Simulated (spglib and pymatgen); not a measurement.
Simulated powder pattern, Co Kα, λ = 1.79026 Å (kinematic, ideal powder, no thermal factors, no anomalous dispersion; the 14 strongest lines at most, above 1 %, up to 2θ = 90°):

| 2θ (°) | I/Imax (%) |
|---|---|
| 27.62 | 3.0 |
| 39.46 | 45 |
| 44.36 | 100 |
| 48.85 | 98 |
| 71.58 | 6.0 |
| 74.99 | 21 |
| 78.34 | 50 |
| 84.95 | 18 |

**Question.** To which candidate does the pattern belong?
A) Nb3Sb, Pm-3n (No. 223), a = b = c = 5.3025 Å, α = β = γ = 90.00°
B) BiSb, R3m, hexagonal axes (No. 160), a = b = 4.4526 Å, c = 11.9255 Å, α = β = 90.00°, γ = 120.00°
C) NbSb2, C2/m (No. 12), a = 10.2972 Å, b = 3.6829 Å, c = 8.4092 Å, α = γ = 90.00°, β = 120.07°
D) NbO2, P4₂/mnm (No. 136), a = b = 4.9773 Å, c = 2.9278 Å, α = β = γ = 90.00°

**Answer.** A, Nb3Sb, Pm-3n (No. 223), a = b = c = 5.3025 Å, α = β = γ = 90.00°

Other candidates: NbO2, DFT-relaxed, Materials Project mp-2533; BiSb, DFT-relaxed, Materials Project mp-1227290; NbSb2, DFT-relaxed, Materials Project mp-1969.

Coordinates from mp-2053 of the Materials Project (computed, not measured). By spglib and pymatgen, symprec 0.01 Å.
